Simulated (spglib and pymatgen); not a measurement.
Space group Pnma (No. 62); a = 11.894 Å, b = 3.958 Å, c = 14.213 Å, α = 90.00°, β = 90.00°, γ = 90.00°

```csv
atom,site,symmetry,x,y,z
Eu,4c,.m.,0.2581,0.2500,0.1624
Ho,4c,.m.,0.4328,0.2500,0.3896
Ho,4c,.m.,0.0815,0.7500,0.4002
S,4c,.m.,0.2071,0.2500,0.8233
S,4c,.m.,0.1319,0.2500,0.5291
S,4c,.m.,0.0231,0.2500,0.2842
S,4c,.m.,0.0884,0.7500,0.0794
```

Q: Decompose the zone-centre vibrations into irreducible representations and say which are IR or Raman active.

A: Point group mmm, 28 atoms in the primitive cell, 84 modes. Γ = 14Ag + 7B1g + 14B2g + 7B3g + 7Au + 14B1u + 7B2u + 14B3u. Acoustic: B1u + B2u + B3u. IR active: 13B1u + 6B2u + 13B3u. Raman active: 14Ag + 7B1g + 14B2g + 7B3g. Silent: 7Au. (Labels as in phonopy's character tables, standard setting.)

Q: Which tensor components does the point group allow?

A: 
```
Property                                                                               Result
------------------------  -------------------------------------------------------------------
Point group                                                                               mmm
Centre of inversion                                                                       yes
Chiral (Sohncke) group                                                                     no
Spontaneous polarisation                                                            forbidden
Dielectric tensor                                       3 independent; non-zero ε11, ε22, ε33
Piezoelectric tensor                                                                 all zero
Elastic tensor            9 independent; non-zero C11, C12, C13, C22, C23, C33, C44, C55, C66
```

(Cartesian frame: a along x, b in the xy plane; Voigt indices.)

Structure: Materials Project mp-1193160, relaxed with DFT. By spglib and pymatgen, symprec 0.01 Å.
